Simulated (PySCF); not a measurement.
Gas-phase reaction: Sn(OH)₂ + 2 SnF₄ + HF ⇌ 3 SnHF₃ + 2 O

Computed with PySCF and rigid-rotor harmonic-oscillator thermochemistry at 1 bar. † marks an energy on the PBE0/def2-TZVP geometry and frequencies. Open shells (unrestricted): O (multiplicity 3, electronic degeneracy 9); the rest are closed-shell singlets. Spin-orbit splitting is ignored; it lowers the true energy and changes the entropy of O. Sn: scalar-relativistic def2 core potential, no spin-orbit coupling. Sn(OH)₂, SnHF₃: computed as isolated molecules; such fragments, hydroxides, amides, oligomers or adducts are transient or little studied in the gas. The harmonic model lacks anharmonicity and excited electronic states, which grow with temperature; levels with a mode under 35 cm⁻¹ are left out. Internal rotation in Sn(OH)₂ is treated as a harmonic vibration of one conformer, which makes the entropy rough.

ΔH° and ΔS° at 298 K: BLYP/def2-TZVP† 939 kJ, 143 J/K; HF/def2-TZVP† 443 kJ, 143 J/K; M06-2X/def2-TZVP† 912 kJ, 143 J/K.

With the heat capacities included, give log10 K (1 bar) at 600, 1200, 1400, 1800, 2000 K from BLYP/def2-TZVP†, HF/def2-TZVP†, M06-2X/def2-TZVP†.


```
T (K)  BLYP/def2-TZVP†  HF/def2-TZVP†  M06-2X/def2-TZVP†
-----  ---------------  -------------  -----------------
600              -74.2          -31.0              -71.8
1200             -33.2          -11.6              -32.0
1400             -27.3           -8.8              -26.2
1800             -19.3           -5.0              -18.6
2000             -16.6           -3.6              -15.9
```
